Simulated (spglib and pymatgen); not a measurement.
```
Rb2AgPdF6
1.0
    0.00000     4.33262     4.33262
    4.33262     0.00000     4.33262
    4.33262     4.33262     0.00000
Rb Ag Pd F
2 1 1 6
Direct
  0.25000   0.25000   0.25000
  0.75000   0.75000   0.75000
  0.50000   0.50000   0.50000
  0.00000   0.00000   0.00000
  0.23908   0.23908   0.76092
  0.76092   0.76092   0.23908
  0.76092   0.23908   0.23908
  0.23908   0.76092   0.76092
  0.23908   0.76092   0.23908
  0.76092   0.23908   0.76092
```

Task: Reduce this cell to its standard setting and name the space group.

Result: Cubic, point group m-3m, Pearson symbol cF40; the primitive cell holds 10 atoms. Sites, in one of the equivalent choices of origin:

Space group Fm-3m (No. 225); a = b = c = 8.665 Å, α = β = γ = 90.00°

```json
[
 {"atom": "Rb", "site": "8c", "symmetry": "-43m", "x": "0.2500", "y": "0.2500", "z": "0.2500"},
 {"atom": "Ag", "site": "4b", "symmetry": "m-3m", "x": "0.5000", "y": "0.5000", "z": "0.5000"},
 {"atom": "Pd", "site": "4a", "symmetry": "m-3m", "x": "0.0000", "y": "0.0000", "z": "0.0000"},
 {"atom": "F", "site": "24e", "symmetry": "4m.m", "x": "0.0000", "y": "0.0000", "z": "0.2391"}
]
```

The structure is the DFT-relaxed one (GGA, GGA+U or r2SCAN) of Materials Project entry mp-1110603. Worked out with spglib and pymatgen to 0.01 Å.
